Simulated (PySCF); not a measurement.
CH5BrO2Sn, singlet, at a GFN2-xTB geometry (such geometries of metal compounds can be far from the true shape) (all electrons, no relativity), with bond 8-1 at 2.4 times its length; PySCF with CASSCF(8,6)/STO-3G.

Here is a job for PySCF.
```python
from pyscf import gto, scf, mcscf
import numpy

mol = gto.Mole()
mol.atom = '''
    C     2.435569   -0.170136   -0.561193
    Sn    0.281449    0.136292   -0.528566
    O    -0.758212   -0.828827   -1.904850
    O    -0.139638    1.996619   -0.939349
    Br   -0.795433   -0.426446    1.642926
    H     2.894944    0.746673   -0.214056
    H     2.717765   -0.381002   -1.585039
    H     3.030330   -2.159899    1.004512
    H    -1.104181   -1.691683   -1.680768
    H    -0.854825    2.114706   -1.564675
'''
mol.basis = 'sto-3g'
mol.charge = 0
mol.spin = 0
mol.verbose = 4
mol.build()

mf = scf.RHF(mol)
mf.kernel()
mc = mcscf.CASSCF(mf, 6, 8)
mc.fix_spin_(ss=0.0)
mc.kernel()
occ = numpy.linalg.eigvalsh(mc.fcisolver.make_rdm1(mc.ci, mc.ncas, mc.nelecas))[::-1]
ss = mc.fcisolver.spin_square(mc.ci, mc.ncas, mc.nelecas)[0]
print('natural occupations', occ.round(4), ' <S^2>', round(ss, 4))
```

The log (banner, timings and long lists left out):

```
PySCF version 2.14.0

[INPUT] verbose = 4
[INPUT] num. atoms = 10
[INPUT] num. electrons = 112
[INPUT] charge = 0
[INPUT] spin (= nelec alpha-beta = 2S) = 0
[INPUT] symmetry False subgroup None
[INPUT] Mole.unit = angstrom
[INPUT] Symbol           X                Y                Z      unit          X                Y                Z       unit  Magmom
[...]
nuclear repulsion = 894.633015310916
number of shells = 33
number of NR pGTOs = 195
number of NR cGTOs = 65
basis = sto-3g
ecp = {}

******** <class 'pyscf.scf.hf.RHF'> ********
method = RHF
initial guess = minao
damping factor = 0
level_shift factor = 0
DIIS = <class 'pyscf.scf.diis.CDIIS'>
diis_start_cycle = 1
diis_space = 8
diis_damp = 0
SCF conv_tol = 1e-09
SCF conv_tol_grad = None
SCF max_cycles = 50
direct_scf = True
direct_scf_tol = 1e-13
Set gradient conv threshold to 3.16228e-05
Initial guess from minao.
init E= -8674.86875463611
[...]
cycle= 1 E= -8695.3485392386  delta_E= -20.5  |g|= 0.716  |ddm|= 3.81
[...]
cycle= 2 E= -8695.52524676992  delta_E= -0.177  |g|= 0.471  |ddm|= 2.54
[...]
cycle= 3 E= -8695.6593766507  delta_E= -0.134  |g|= 0.245  |ddm|= 1.46
[...]
cycle= 4 E= -8695.69246716529  delta_E= -0.0331  |g|= 0.0744  |ddm|= 0.522
[...]
cycle= 5 E= -8695.69603520174  delta_E= -0.00357  |g|= 0.0203  |ddm|= 0.164
[...]
cycle= 6 E= -8695.69671737894  delta_E= -0.000682  |g|= 0.0108  |ddm|= 0.0857
[...]
cycle= 7 E= -8695.69689385693  delta_E= -0.000176  |g|= 0.00351  |ddm|= 0.0434
[...]
cycle= 8 E= -8695.69691951383  delta_E= -2.57e-05  |g|= 0.00151  |ddm|= 0.0196
[...]
cycle= 9 E= -8695.69692174227  delta_E= -2.23e-06  |g|= 0.000249  |ddm|= 0.00549
[...]
cycle= 10 E= -8695.69692182328  delta_E= -8.1e-08  |g|= 5.71e-05  |ddm|= 0.00112
[...]
cycle= 11 E= -8695.69692182711  delta_E= -3.83e-09  |g|= 1.14e-05  |ddm|= 0.000254
[...]
cycle= 12 E= -8695.69692182725  delta_E= -1.4e-10  |g|= 3.28e-06  |ddm|= 4.88e-05
[...]
Extra cycle  E= -8695.69692182724  delta_E= 5.46e-12  |g|= 1.85e-06  |ddm|= 9.45e-06
converged SCF energy = -8695.69692182724

******** <class 'pyscf.mcscf.mc1step.CASSCF'> ********
CAS (4e+4e, 6o), ncore = 52, nvir = 7
max_cycle_macro = 50
max_cycle_micro = 4
conv_tol = 1e-07
conv_tol_grad = None
orbital rotation max_stepsize = 0.02
orbital rotation threshold for CI restart = 0.01
augmented hessian ah_max_cycle = 30
augmented hessian ah_conv_tol = 1e-12
augmented hessian ah_linear dependence = 1e-14
augmented hessian ah_level shift = 1e-08
augmented hessian ah_start_tol = 2.5
augmented hessian ah_start_cycle = 3
augmented hessian ah_grad_trust_region = 3
kf_trust_region = 3
kf_interval = 4
ci_response_space = 4
ci_grad_trust_region = 3
with_dep4 0
natorb = False
canonicalization = True
sorting_mo_energy = False
ao2mo_level = 2
internal_rotation = False
******** <class 'pyscf.fci.addons.SpinPenaltyFCISolver'> ********
max. cycles = 50
conv_tol = 1e-08
davidson only = True
linear dependence = 1e-12
level shift = 0.001
max iter space = 12
nroots = 1
pspace_size = 400
spin = None
CASCI E = -8695.86561060880  S^2 = 0.0000000
Set conv_tol_grad to 0.000316228
macro iter   1 ( 21 JK    4 micro), CASSCF E = -8695.88082115391  dE = -1.52105451e-02  S^2 = 0.0000000
               |grad[o]|=0.0769  |grad[c]|=0.0243  |ddm|=0.0286  |maxRot[o]|= 0.25
macro iter   2 ( 21 JK    4 micro), CASSCF E = -8695.88232489004  dE = -1.50373613e-03  S^2 = 0.0000000
               |grad[o]|=0.0178  |grad[c]|=0.0134  |ddm|=0.00967  |maxRot[o]|=0.183
macro iter   3 ( 21 JK    4 micro), CASSCF E = -8695.88302427623  dE = -6.99386190e-04  S^2 = 0.0000000
               |grad[o]|=0.00812  |grad[c]|=0.00334  |ddm|=0.0136  |maxRot[o]|=0.186
macro iter   4 ( 21 JK    4 micro), CASSCF E = -8695.88345551137  dE = -4.31235139e-04  S^2 = 0.0000000
               |grad[o]|=0.00579  |grad[c]|=0.00906  |ddm|=0.00256  |maxRot[o]|=0.116
macro iter   5 ( 21 JK    4 micro), CASSCF E = -8695.88378073256  dE = -3.25221188e-04  S^2 = 0.0000000
[...]
               |grad[o]|=0.000413  |grad[c]|=0.019  |ddm|=0.00566  |maxRot[o]|=0.0693
macro iter  33 (  7 JK    2 micro), CASSCF E = -8695.89305160176  dE = -4.64034347e-05  S^2 = 0.0000000
               |grad[o]|=0.000545  |grad[c]|=0.0172  |ddm|=0.00673  |maxRot[o]|=0.0689
macro iter  34 (  7 JK    2 micro), CASSCF E = -8695.89309780754  dE = -4.62057833e-05  S^2 = 0.0000000
               |grad[o]|=0.000449  |grad[c]|=0.00811  |ddm|=0.00484  |maxRot[o]|=0.0695
macro iter  35 (  7 JK    2 micro), CASSCF E = -8695.89314531719  dE = -4.75096422e-05  S^2 = 0.0000000
               |grad[o]|=0.00055  |grad[c]|=0.000747  |ddm|=0.00333  |maxRot[o]|=0.0699
macro iter  36 (  7 JK    2 micro), CASSCF E = -8695.89319499983  dE = -4.96826433e-05  S^2 = 0.0000000
               |grad[o]|=0.000488  |grad[c]|=0.00282  |ddm|=0.00279  |maxRot[o]|=0.0697
macro iter  37 (  7 JK    2 micro), CASSCF E = -8695.89324630654  dE = -5.13067134e-05  S^2 = 0.0000000
               |grad[o]|=0.000551  |grad[c]|=0.00437  |ddm|=0.00252  |maxRot[o]|=0.0698
macro iter  38 (  7 JK    2 micro), CASSCF E = -8695.89329521863  dE = -4.89120866e-05  S^2 = 0.0000000
               |grad[o]|=0.000527  |grad[c]|=0.00414  |ddm|=0.00236  |maxRot[o]|=0.0698
macro iter  39 (  7 JK    2 micro), CASSCF E = -8695.89333882099  dE = -4.36023620e-05  S^2 = 0.0000000
               |grad[o]|=0.000549  |grad[c]|=0.00325  |ddm|=0.00234  |maxRot[o]|=0.0698
macro iter  40 (  7 JK    2 micro), CASSCF E = -8695.89337413469  dE = -3.53137020e-05  S^2 = 0.0000000
               |grad[o]|=0.00049  |grad[c]|=0.00208  |ddm|=0.00257  |maxRot[o]|=0.0698
macro iter  41 (  7 JK    2 micro), CASSCF E = -8695.89339994051  dE = -2.58058117e-05  S^2 = 0.0000000
               |grad[o]|=0.00046  |grad[c]|=0.00128  |ddm|=0.00335  |maxRot[o]|=0.0698
macro iter  42 (  7 JK    2 micro), CASSCF E = -8695.89341549146  dE = -1.55509570e-05  S^2 = 0.0000000
               |grad[o]|=0.000352  |grad[c]|=0.000996  |ddm|=0.00499  |maxRot[o]|=0.0694
macro iter  43 (  7 JK    2 micro), CASSCF E = -8695.89342188985  dE = -6.39838800e-06  S^2 = 0.0000000
               |grad[o]|=0.000341  |grad[c]|=0.00127  |ddm|=0.00532  |maxRot[o]|=0.0652
macro iter  44 (  7 JK    2 micro), CASSCF E = -8695.89342599790  dE = -4.10804751e-06  S^2 = 0.0000000
               |grad[o]|=0.000358  |grad[c]|=0.00597  |ddm|=0.00295  |maxRot[o]|=0.0697
macro iter  45 (  7 JK    2 micro), CASSCF E = -8695.89342750177  dE = -1.50386950e-06  S^2 = 0.0000000
               |grad[o]|=0.000162  |grad[c]|=0.00499  |ddm|=0.000541  |maxRot[o]|=0.0599
macro iter  46 (  7 JK    2 micro), CASSCF E = -8695.89342918992  dE = -1.68815131e-06  S^2 = 0.0000000
               |grad[o]|=0.000312  |grad[c]|=0.00185  |ddm|=0.000182  |maxRot[o]|=0.0629
macro iter  47 (  7 JK    2 micro), CASSCF E = -8695.89343136315  dE = -2.17323577e-06  S^2 = 0.0000000
               |grad[o]|=0.0002  |grad[c]|=0.000972  |ddm|=0.000269  |maxRot[o]|=0.0542
macro iter  48 (  7 JK    2 micro), CASSCF E = -8695.89343387983  dE = -2.51667188e-06  S^2 = 0.0000000
               |grad[o]|=0.000205  |grad[c]|=0.000312  |ddm|=0.00035  |maxRot[o]|=0.0699
macro iter  49 (  7 JK    2 micro), CASSCF E = -8695.89343683742  dE = -2.95759310e-06  S^2 = 0.0000000
               |grad[o]|=0.000287  |grad[c]|=0.000199  |ddm|=0.000408  |maxRot[o]|=0.0699
macro iter  50 (  7 JK    2 micro), CASSCF E = -8695.89344049052  dE = -3.65309643e-06  S^2 = 0.0000000
               |grad[o]|=0.000225  |grad[c]|=0.000313  |ddm|=0.000524  |maxRot[o]|=0.0699
1-step CASSCF not converged,  50 macro (528 JK 126 micro) steps
CASSCF canonicalization
Density matrix diagonal elements [1.99447805 1.9720431  1.99096063 1.32685215 0.6831455  0.03252056]
CASSCF energy = -8695.89344049052
CASCI E = -8695.89344049052  E(CI) = -12.1049870887691  S^2 = 0.0000000
natural occupations [1.9998 1.9994 1.9686 1.3184 0.682  0.0319]  <S^2> 0.0
```

Convergence was not reached.
